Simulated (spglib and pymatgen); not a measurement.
Simulated powder pattern, Fe Kα, λ = 1.93735 Å (kinematic, ideal powder, no thermal factors, no anomalous dispersion; the 14 strongest lines at most, above 1 %, up to 2θ = 90°):

```csv
2θ (°),I/Imax (%)
29.41,21
30.33,27
31.23,40
32.31,100
33.18,69
35.42,54
40.14,18
44.08,77
46.68,22
47.31,32
49.32,45
56.65,34
59.54,20
67.26,21
```

Which structure gives this pattern?
(A) EuAl, Pmmn, origin choice 1 (No. 59), a = 5.7507 Å, b = 9.4778 Å, c = 9.9752 Å, α = β = γ = 90.00°
(B) Eu2S3, Pnma (No. 62), a = 7.4058 Å, b = 4.0829 Å, c = 15.2648 Å, α = β = γ = 90.00°
(C) ZnS, P3m1 (No. 156), a = b = 3.8085 Å, c = 31.1364 Å, α = β = 90.00°, γ = 120.00°
(D) Sb2S3, Pnma (No. 62), a = 11.8001 Å, b = 3.8447 Å, c = 11.3671 Å, α = β = γ = 90.00°

B, Eu2S3, Pnma (No. 62), a = 7.4058 Å, b = 4.0829 Å, c = 15.2648 Å, α = β = γ = 90.00°

Other candidates: EuAl, DFT-relaxed, Materials Project mp-1189619; Sb2S3, DFT-relaxed, Materials Project mp-2809; ZnS, DFT-relaxed, Materials Project mp-557308.

The structure is the DFT-relaxed one (GGA, GGA+U or r2SCAN) of Materials Project entry mp-1106110. (spglib and pymatgen; tolerance 0.01 Å.)
